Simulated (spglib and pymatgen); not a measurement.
**Cs3H(SeO4)2: a form to analyse**

Space group P2₁/m (No. 11); a = 8.729 Å, b = 6.502 Å, c = 11.056 Å, α = 90.00°, β = 111.80°, γ = 90.00°

```
atom  site  symmetry       x       y       z
----  ----  --------  ------  ------  ------
Cs      2e         m  0.0026  0.2500  0.7374
Cs      2e         m  0.3862  0.2500  0.5517
Cs      2e         m  0.3963  0.7500  0.0519
H       2e         m  0.0019  0.2500  0.2252
Se      2e         m  0.7659  0.2500  0.3211
Se      2e         m  0.2372  0.2500  0.1761
O       4f         1  0.6878  0.0378  0.2340
O       2e         m  0.0267  0.7500  0.6470
O       2e         m  0.7327  0.2500  0.4604
O       4f         1  0.3048  0.0370  0.2624
O       2e         m  0.0201  0.2500  0.1360
O       2e         m  0.2582  0.2500  0.0336
```

Primitive lattice vectors (Å):
```
 8.7289   0.0000   0.0000
 0.0000   6.5020   0.0000
-4.1051   0.0000  10.2656
```

Question: Give the reciprocal lattice vectors (with 2π) and the volume of the Brillouin zone.

Answer: rows in 1/Å:
```
0.7198  0.0000  0.2878
0.0000  0.9663  0.0000
0.0000  0.0000  0.6121
```

Zone volume 0.4257 Å⁻³.

Question: How many irreducible k-points remain of a Γ-centred 4×5×4 mesh, with time reversal?

Answer: 30 of 80.

Structure: Materials Project mp-1181702, relaxed with DFT. By spglib and pymatgen, symprec 0.01 Å.
